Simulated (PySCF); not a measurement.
Gas-phase reaction: Ge(CH3)4 + 2 GeH2 + 2 C2F6 → 4 C2H4 + 3 GeF4

Energies from PySCF (xtb for GFN2), thermal terms from the rigid-rotor harmonic-oscillator model, ideal gas at 1 bar. † marks an energy on the PBE0/def2-TZVP geometry and frequencies; other levels use their own. CCSD(T) freezes the core. 6-31G* has spherical d functions here. All species are closed-shell singlets. B3LYP is the form with VWN-RPA correlation. Ge: all electrons, no relativistic terms. GeH2: computed as isolated molecules; such fragments, hydroxides, amides, oligomers or adducts are transient or little studied in the gas. CCSD(T) isn't extrapolated to the basis-set limit.

```tsv
level	ΔH°(298 K), kJ
B3LYP/6-31G*	-837
BLYP/def2-TZVP†	-1091
CCSD(T)/def2-SVP†	___
GFN2-xTB	-819
PBE/def2-SVP	___
PBE0/def2-TZVP	___
```

Q: Fill in the missing entries.

A: 
- CCSD(T)/def2-SVP†, ΔH°(298 K), kJ: -945
- PBE/def2-SVP, ΔH°(298 K), kJ: -733
- PBE0/def2-TZVP, ΔH°(298 K), kJ: -946
